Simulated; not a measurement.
# How fast states decay through CsGeF3

Wanted: the relaxed cell of CsGeF3, its band edges and its decay constants. It is built by putting Cs for K, F for Cl in the KGeCl3 structure of space group Cm, with the volume rescaled by atomic radii. The parent structure comes from the Materials Project.

Program: an electronic-structure code. Level of theory: r2SCAN DFT, plane waves, PAW files, in the first sound run; inputs show where later runs differ. Results are calculated unless marked as measured.

Most raw output is cut from this account.

The structure was built from a prototype and need not be the compound's stable phase.

### 1. Set-up

It takes space group Cm (No. 8, monoclinic). The conventional cell has a = 7.248 Å, b = 7.142 Å, c = 5.068 Å, α = 90.00°, β = 91.29°, γ = 90.00°. Nearest to Cs lie 12 F at 3.51 to 3.69 Å. Nearest to Ge lie 3 F at 2.31 to 2.33 Å. Nearest to F lie 2 Ge at 2.31 to 2.78 Å and 4 Cs at 3.51 to 3.69 Å. Nearest to F lie 2 Ge at 2.33 to 2.75 Å and 4 Cs at 3.57 to 3.66 Å. It derives from KGeCl3. Cs for K, F for Cl in the KGeCl3 structure of space group Cm. Farther neighbours and most contacts between anions are not listed.

### 2. Relaxing the new crystal

The substituted atoms don't fit the parent's cell, so cell and atoms relax together. A small smearing keeps the run stable in case the gap closes on the way.

Input file input.yaml:

```yaml
crystal:
  lattice:
    - [3.6239978103, -3.5708883221, 0.0]
    - [3.6239978103, 3.5708883221, 0.0]
    - [-0.1137571952, 0.0, 5.0664164389]
  atoms:
    - { symbol: Cs, position: [0.996002, 0.996002, 0.001119] }
    - { symbol: Ge, position: [0.478154, 0.478154, 0.532825] }
    - { symbol: F, position: [0.023648, 0.494243, 0.518607] }
    - { symbol: F, position: [0.500325, 0.500325, 0.992493] }
    - { symbol: F, position: [0.494243, 0.023648, 0.518607] }
kpoints:
  mp_grid: { grid: [4, 4, 4] }
scf:
  occupations: { method: gaussian, width: 0.03 }
hamiltonian:
  xc: r2scan
output:
  forces: true
  stress: true
relax:
  f_tol: 0.02
  max_steps: 60
  cell: {}
```

The run is started by

```bash
> dft run input.yaml --threads 2 --pin off --max-ram 4096MiB --backend cpu --events-out ev --progress --plain --runs-dir out
```

Elapsed: 92 s, on 2 threads of Arm Neoverse V2, shared host; peak memory 0.65 GiB.

The steps of the relaxation:

```tsv
step	energy less that of the first step (eV)	largest force component (eV/Å)	pressure (GPa)	volume (Å³)
1	0.0000	1.4497	-8.44	131.13
2	-1.2650	1.5142	-6.06	113.44
3	-1.8206	2.3657	3.73	104.93
4	-1.9823	0.8472	-1.72	105.22
5	-2.0532	0.3513	-0.04	104.71
6	-2.0735	0.2234	0.57	105.28
7	-2.0808	0.1226	0.31	105.61
8	-2.0813	0.0497	0.05	106.42
9	-2.0825	0.0174	-0.06	106.60
10	-2.0826	0.0053	0.00	106.47
11*	-2.0714	0.0072	0.02	106.47
```

Relaxation steps marked * repeat the geometry before them on a plane-wave basis chosen anew for their cell, so energy and pressure can jump there.

Forces are held to the 2 operations that the run works with; a distortion that breaks them can't arise in this run.

```tsv
cell as run	before	after	change
a (Å)	5.088	4.741	-6.8 %
b (Å)	5.088	4.741	-6.8 %
c (Å)	5.068	4.765	-6.0 %
α (°)	90.92	86.31	-5.1 %
β (°)	90.92	86.31	-5.1 %
γ (°)	89.15	93.37	+4.7 %
volume (Å³/atom)	26.23	21.29	-18.8 %
```

The atoms that moved most (Å, as changes of fractional coordinates times the final cell):

```tsv
atom	dx	dy	dz	length
F4	-0.192	0.000	-0.366	0.414
F3	0.144	-0.309	0.124	0.362
F5	0.144	0.309	0.124	0.362
Cs1	-0.130	0.000	0.146	0.195
Ge2	0.033	0.000	-0.026	0.042
```

Final coordinates:

```xyz
5
Lattice="3.2469 -3.4497 0.1918 3.2469 3.4497 0.1918 0.1662 0.0000 4.7624" Properties=species:S:1:pos:R:3 pbc="T T T"
Cs    6.3380    0.0000    0.5330
Ge    3.2265    0.0000    2.6948
F     1.9122    1.3148    2.6927
F     3.2221    0.0000    4.5522
F     1.9122   -1.3148    2.6927
```

This step gave:

```
free energy  : -12422.4806 eV
Fermi energy : 5.856 eV
pressure     : 0.01663 GPa
```

The largest force component on a free atom ends at 0.0072 eV/Å.

### 3. Band edges

The energy window and the wavevectors of the next steps follow from the band edges, so these are searched first, off the mesh as well.

Input file input.yaml:

```yaml
crystal:
  lattice:
    - [3.2468698863, -3.4497099302, 0.1918046901]
    - [3.2468698863, 3.4497099302, 0.1918046901]
    - [0.1662273696, 0.0, 4.7624473609]
  atoms:
    - { symbol: Cs, position: [0.9751699913, 0.9751699913, 0.0333651051] }
    - { symbol: Ge, position: [0.4833701669, 0.4833701669, 0.5269040746] }
    - { symbol: F, position: [0.0899988892, 0.4711403065, 0.5428009823] }
    - { symbol: F, position: [0.4726926461, 0.4726926461, 0.9177798557] }
    - { symbol: F, position: [0.4711403065, 0.0899988892, 0.5428009823] }
kpoints:
  mp_grid: { grid: [6, 6, 6] }
  band_path: { path: [VBM, CBM], npoints: 30 }
scf:
  occupations: { method: fixed }
hamiltonian:
  xc: r2scan
output:
  eigenvalues: true
  write_potential: true
  write_density: true
  volumetric_format: npy
  elf: true
```

It took 46 s on 2 threads; peak memory 0.61 GiB; 92 s of CPU time.

This step gave:

| Property | Result |
| --- | --- |
| free energy | -12422.4810 eV |
| Fermi energy | 3.695 eV |
| gap on the k-mesh | 4.322 eV |
| gap on path | 4.322 eV, by band count; negative where bands overlap |
| direct gap on path | 4.322 eV |
| edge places on path | 0, 0 1/A along the path |

Levels at VBM (eV): -7.74, -7.74, -7.72, -4.85, -4.84, -4.41, -4.25, -4.25, -3.58, -3.58, -3.38, 0.00, 4.32, 4.32, 5.92.

ELF in the ac plane of the cell as run, not the conventional one, at fractional y = 0.471, with atoms of Ge and F within 0.2 Å of it. It is the smooth field of the valence electrons, not physical close to the nuclei.

Values, 14 rows by 14 columns, each cell a mean:
```
0.00 0.01 0.04 0.34 0.72 0.80 0.62 0.67 0.81 0.68 0.30 0.04 0.01 0.00
0.03 0.03 0.03 0.19 0.62 0.77 0.65 0.67 0.78 0.64 0.26 0.03 0.01 0.01
0.24 0.21 0.09 0.06 0.33 0.65 0.74 0.74 0.66 0.42 0.13 0.02 0.02 0.11
0.64 0.64 0.46 0.15 0.11 0.26 0.38 0.39 0.29 0.18 0.07 0.02 0.11 0.41
0.81 0.80 0.75 0.50 0.18 0.17 0.17 0.19 0.26 0.28 0.20 0.05 0.23 0.65
0.77 0.64 0.72 0.67 0.27 0.14 0.04 0.05 0.24 0.45 0.40 0.08 0.28 0.73
0.76 0.58 0.68 0.70 0.29 0.13 0.02 0.03 0.21 0.53 0.55 0.12 0.25 0.72
0.81 0.80 0.78 0.59 0.26 0.24 0.15 0.16 0.40 0.63 0.68 0.17 0.15 0.59
0.65 0.72 0.64 0.36 0.19 0.34 0.44 0.50 0.63 0.76 0.76 0.21 0.06 0.32
0.30 0.39 0.31 0.13 0.13 0.33 0.52 0.64 0.74 0.81 0.70 0.19 0.03 0.09
0.04 0.06 0.05 0.02 0.04 0.09 0.17 0.26 0.34 0.38 0.28 0.08 0.01 0.01
0.01 0.01 0.01 0.02 0.07 0.14 0.16 0.13 0.08 0.05 0.03 0.01 0.01 0.00
0.00 0.00 0.02 0.12 0.37 0.56 0.63 0.58 0.41 0.19 0.04 0.01 0.00 0.00
0.00 0.01 0.04 0.29 0.65 0.79 0.80 0.80 0.75 0.52 0.16 0.02 0.00 0.00
```
Columns run along a (4.7 Å), rows up along c (4.8 Å). Atoms in or near the plane, at fractional coordinates: Ge at (0.48, 0.53), F at (0.09, 0.54), F at (0.47, 0.92).

Electrostatic potential energy in the ac plane of the cell as run, not the conventional one, at fractional y = 0.471, with atoms of Ge and F within 0.2 Å of it. With pseudopotentials it is smooth inside the atoms' cores, unlike the true potential.

Ten even steps from '_' (-39 eV) to '@' (9 eV), each cell a mean:
```
@@@@@@@@%%::____==@@@@@@@@@@
@@@@@@@@@@--____==@@@@@@@@@@
@@@@@@@@@@##----##@@@@@@@@@@
@@@@@@@@%%##****##%%@@@@@@@@
++==++%%##==::::==##@@@@@@@@
..__..**++::____::++%%@@@@##
..____++++..____..++%%@@@@##
++::==##**--....--**%%@@@@@@
@@@@@@@@%%**====++%%@@@@@@@@
@@@@@@@@@@%%%%##%%@@@@@@@@@@
@@@@@@@@@@@@@@@@@@@@@@@@@@@@
@@@@@@@@@@@@@@@@@@@@@@@@@@@@
@@@@@@@@@@@@%%@@@@@@@@@@@@@@
@@@@@@@@@@**::--%%@@@@@@@@@@
```
Columns run along a (4.7 Å; values clipped at the 3rd and 97th percentile), rows up along c (4.8 Å). Atoms in or near the plane, at fractional coordinates: Ge at (0.48, 0.53), F at (0.09, 0.54), F at (0.47, 0.92).

Valence density in the ac plane of the cell as run, not the conventional one, at fractional y = 0.471, with atoms of Ge and F within 0.2 Å of it. It is the smooth field of the valence electrons, not physical close to the nuclei.

Ten steps, logarithmic in the rise over the least value, from '0' (0 e/Å³) to '9' (31 e/Å³), each cell a mean:
```
00002577510000
00002577420000
00001344310000
11101122100000
45421244210002
67632588520013
67642699621013
45422367421001
12211133210000
00000011100000
00000000000000
00000000000000
00000122100000
00001355310000
```
Columns run along a (4.7 Å), rows up along c (4.8 Å). Atoms in or near the plane, at fractional coordinates: Ge at (0.48, 0.53), F at (0.09, 0.54), F at (0.47, 0.92).

The searched edges give 4.32 eV, as on the mesh.

### 4. Complex bands, plane (100)

This step: r2SCAN DFT, plane waves, PAW files; complex bands by layer matching along the plane's normal.

The same crystal is laid in a cell whose first two vectors span the (100) plane (indices of the standard conventional cell, whose axes can be ordered otherwise than in the bulk input). At fixed energy and wavevector in the plane the solver finds all kz, real and complex. A few wavevectors are listed, (0, 0) and (-0.5, 0) in units of the plane's reciprocal vectors; the slowest state needn't be among them.

Input file input.yaml:

```yaml
crystal:
  lattice:
    - [4.765347459, 0.0, 0.0]
    - [0.0, 6.89941986, 0.0]
    - [0.304946994, 3.44970993, 3.238203272]
  atoms:
    - { symbol: Cs, position: [0.0333651051, 0.0248300087, 0.9503399826] }
    - { symbol: Ge, position: [0.5269040746, 0.5166298331, 0.9667403338] }
    - { symbol: F, position: [0.5428009823, 0.5288596935, 0.5611391957] }
    - { symbol: F, position: [0.9177798557, 0.5273073539, 0.9453852922] }
    - { symbol: F, position: [0.5428009823, 0.9100011108, 0.5611391957] }
kpoints:
  mp_grid: { grid: [6, 8, 8] }
scf:
  occupations: { method: fixed }
hamiltonian:
  xc: r2scan
output:
  eigenvalues: true
  transmission:
    leads: [[0, 0]]
    kpoints: [[0.0, 0.0], [-0.5, 0.0]]
    e_range: [-1.0, 5.32]
    de: 0.11
```

The job ended after 1.7 min (2 threads; peak memory 1.3 GiB).

This step gave:

```
level to which the leads are filled                       : 2.161 eV from the Fermi level
decay constant at the filling level, zone centre          : 0.6821 Å⁻¹
decay constant at the filling level, slowest listed point : 0.4994 Å⁻¹
```

K parallel (0, 0); values up to 1.5 1/Å, a degenerate pair printed once or twice; energies at which all values exceed this have no row. The Im kz of the slowest decaying states by energy, zero at the highest filled level on the SCF mesh:

```tsv
energy (eV)	decay 1 (Å⁻¹)	decay 2 (Å⁻¹)	decay 3 (Å⁻¹)	decay 4 (Å⁻¹)
-1.00	0.649	0.746	0.778	0.939
-0.67	0.66	0.753	0.779	0.928
-0.34	0.259	0.667	0.757	0.777
-0.01	0.412	0.668	0.759	0.773
0.21	0.489	0.663	0.759	0.769
0.54	0.619	0.758	0.760	0.847
0.87	0.652	0.750	0.753	0.814
1.20	0.675	0.737	0.746	0.788
1.53	0.688	0.721	0.736	0.773
1.86	0.694	0.703	0.722	0.766
2.08	0.689	0.694	0.711	0.763
2.41	0.666	0.691	0.691	0.762
2.74	0.640	0.668	0.684	0.742
3.07	0.609	0.642	0.674	0.713
3.40	0.573	0.612	0.661	0.680
3.73	0.530	0.578	0.644	0.646
4.06	0.479	0.539	0.603	0.628
4.28	0.437	0.510	0.573	0.604
4.61	0.357	0.460	0.520	0.534
4.94	0.230	0.400	0.431	0.456
5.27	0.243	0.323	0.369	0.580
```

K parallel (-0.5, 0); values up to 1.5 1/Å, a degenerate pair printed once or twice; energies at which all values exceed this have no row. Im kz of the slowest decaying states against energy, zero at the highest filled level on the SCF mesh:

```tsv
energy (eV)	decay 1 (Å⁻¹)	decay 2 (Å⁻¹)	decay 3 (Å⁻¹)	decay 4 (Å⁻¹)
-1.000	0.565	0.649	0.720	0.732
-0.450	0.605	0.642	0.711	0.762
-0.010	0.614	0.629	0.698	0.778
0.540	0.334	0.602	0.612	0.676
0.980	0.426	0.569	0.605	0.652
1.530	0.509	0.587	0.616	0.810
1.970	0.505	0.566	0.579	0.815
2.520	0.487	0.523	0.531	0.778
2.960	0.462	0.466	0.494	0.738
3.510	0.371	0.412	0.431	0.682
3.950	0.258	0.292	0.356	0.405
4.500	0.167	0.390	0.558	0.834
5.050	0.127	0.334	0.465	0.763
```

At the listed wavevectors the last open channel is at -0.01 eV and the next at +4.39 eV on the grid. At +2.19 eV, the grid energy nearest the filling level (the middle of the gap on the SCF mesh), the slowest state at the listed wavevectors decays with κ = 0.499 Å⁻¹, its amplitude falling by e over 2.0 Å. Through 1 nm of this crystal that state's transmission falls by exp(−2 × 0.499 Å⁻¹ × 10 Å) = 4.6e-5.

### 5. Complex bands, plane (010)

The same for the (010) plane, at (0, 0) and (-0.5, 0), to see how the decay depends on direction.

input.yaml, the sections that differ from step 4:

```yaml
crystal:
  lattice:
    - [4.765347459, 0.0, 0.0]
    - [0.609893987, 6.476406543, 0.0]
    - [0.304946994, 3.238203272, 3.44970993]
  atoms:
    - { symbol: Cs, position: [0.0333651051, 0.9751699913, 0.0] }
    - { symbol: Ge, position: [0.5269040746, 0.4833701669, 0.0] }
    - { symbol: F, position: [0.5428009823, 0.0899988892, 0.3811414173] }
    - { symbol: F, position: [0.9177798557, 0.4726926461, 0.0] }
    - { symbol: F, position: [0.5428009823, 0.4711403065, 0.6188585827] }
# kpoints, scf, hamiltonian, output: as in step 4
```

The job ended after 94 s (2 threads; peak memory 1.2 GiB; 3.1 min of CPU time).

Numbers from this step:

```yaml
decay_constant_at_the_filling_level_zone_centre: 0.5703 Å⁻¹
decay_constant_at_the_filling_level_slowest_listed_point: 0.4808 Å⁻¹
```

K parallel (0, 0); values up to 1.5 1/Å, a degenerate pair printed once or twice; energies at which all values exceed this have no row. The Im kz of the slowest decaying states by energy, zero at the highest filled level on the SCF mesh:

```tsv
energy (eV)	decay 1 (Å⁻¹)	decay 2 (Å⁻¹)	decay 3 (Å⁻¹)	decay 4 (Å⁻¹)
-1.00	0.647	0.688	0.711	0.928
-0.67	0.649	0.694	0.709	0.926
-0.34	0.218	0.646	0.699	0.707
-0.01	0.342	0.637	0.702	0.704
0.21	0.400	0.627	0.701	0.702
0.54	0.477	0.601	0.695	0.701
0.87	0.556	0.688	0.698	0.896
1.20	0.566	0.680	0.692	0.860
1.53	0.572	0.670	0.684	0.833
1.86	0.573	0.658	0.672	0.806
2.08	0.572	0.649	0.663	0.787
2.41	0.566	0.634	0.646	0.757
2.74	0.557	0.617	0.627	0.725
3.07	0.544	0.597	0.603	0.691
3.40	0.526	0.574	0.576	0.652
3.73	0.502	0.544	0.549	0.610
4.06	0.472	0.506	0.521	0.561
4.28	0.445	0.477	0.503	0.521
4.61	0.392	0.423	0.463	0.798
4.94	0.297	0.352	0.404	0.762
5.27	0.231	0.277	0.328	0.689
```

K parallel (-0.5, 0); values up to 1.5 1/Å, a degenerate pair printed once or twice; energies at which all values exceed this have no row. Im kz of the slowest decaying states against energy, zero at the highest filled level on the SCF mesh:

```tsv
energy (eV)	decay 1 (Å⁻¹)	decay 2 (Å⁻¹)	decay 3 (Å⁻¹)	decay 4 (Å⁻¹)
-1.000	0.643	0.682	0.690	1.01
-0.450	0.614	0.675	0.676	1.03
-0.010	0.582	0.665	0.667	1.04
0.540	0.405	0.505	0.648	0.650
0.980	0.484	0.630	0.633	1.03
1.530	0.493	0.603	0.604	0.985
1.970	0.488	0.573	0.577	0.911
2.520	0.466	0.524	0.536	0.841
2.960	0.438	0.474	0.495	0.789
3.510	0.386	0.387	0.428	0.721
3.950	0.277	0.321	0.352	0.662
4.500	0.165	0.355	0.579	0.841
5.050	0.157	0.308	0.476	0.789
```

At the listed wavevectors the last open channel is at -0.01 eV and the next at +4.39 eV on the grid. At +2.19 eV, the grid energy nearest the filling level (the middle of the gap on the SCF mesh), the slowest state at the listed wavevectors decays with κ = 0.481 Å⁻¹, its amplitude falling by e over 2.1 Å; the first such run, plane (100), gave 0.499 Å⁻¹.

### 6. Band edges at another level, cutoff 420 eV

This step: PBEsol DFT, plane waves, PAW files.

The edges again with PBEsol, at the same atoms. Against that run the cutoff is 420 eV against 500.

Input file input.yaml:

```yaml
crystal:
  lattice:
    - [3.2468698863, -3.4497099302, 0.1918046901]
    - [3.2468698863, 3.4497099302, 0.1918046901]
    - [0.1662273696, 0.0, 4.7624473609]
  atoms:
    - { symbol: Cs, position: [0.9751699913, 0.9751699913, 0.0333651051] }
    - { symbol: Ge, position: [0.4833701669, 0.4833701669, 0.5269040746] }
    - { symbol: F, position: [0.0899988892, 0.4711403065, 0.5428009823] }
    - { symbol: F, position: [0.4726926461, 0.4726926461, 0.9177798557] }
    - { symbol: F, position: [0.4711403065, 0.0899988892, 0.5428009823] }
kpoints:
  mp_grid: { grid: [6, 6, 6] }
  band_path: { path: [VBM, CBM], npoints: 30 }
scf:
  occupations: { method: fixed }
hamiltonian:
  xc: pbesol
output:
  eigenvalues: true
```

Wall time 22 s (2 threads); peak memory 0.42 GiB; 44 s of CPU time.

Numbers from this step:

| Quantity | Value |
| --- | --- |
| free energy | -12244.4734 eV |
| Fermi energy | 3.914 eV |
| gap on the k-mesh | 3.798 eV |
| gap on path | 3.798 eV, by band count; negative where bands overlap |
| direct gap on path | 3.798 eV |

Levels at VBM (eV): -7.48, -7.48, -7.48, -4.62, -4.61, -4.16, -4.00, -4.00, -3.33, -3.32, -3.11, 0.00, 3.80, 3.80, 5.21.

The searched edges give 3.80 eV, as on the mesh.

For the gap on the k-mesh, step 3 gave 4.32 eV; this run, with PBEsol and cutoff 420 eV, gives 3.80 eV.

[end of part 1 of 2]

[Logs are printed without paths, hosts, clocks, repeated set-up lines and the standing remarks that a program may print on its own settings, such as how far it seeks lower states.]

[Hosts, paths, dates, database ids (printed as entryN), source tags and the programs' standing remarks are cut or masked in the printed files.]
